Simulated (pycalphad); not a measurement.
CALPHAD calculation (pycalphad, COST 507 light-alloy database (1999)), 1 atm. The database dates from 1999; later assessments differ in places, in temperatures and in the compounds included. Amounts are mole fractions of atoms.

**Question.** Give the equilibrium state of Sn-69.7Zr (at.%) at 1950 K.

**Answer.** SN3ZR5, fraction 0.595, with 62.5 Zr at.%; LIQUID, fraction 0.405, with 80.3 Zr at.%.

**Question.** Give the equilibrium state of Sn-69.7Zr (at.%) at 1050 K.

**Answer.** 
```
T = 1050.00 K, P = 101325 Pa, N = 1 mol of atoms
G = -132640 J/mol, H = -48478 J/mol, S = 80.15 J/(mol K)  (SER reference)
chemical potentials (J/mol): Sn -290737, Zr -63911
phase             fraction      x(Sn)      x(Zr)
SN3ZR5              0.5886     0.3750     0.6250
SNZR4               0.4114     0.2000     0.8000
```

Database names, with the compositions (at.%) that they take in these runs: SN3ZR5: Zr 62 Sn 38; SNZR4: Zr 80 Sn 20.
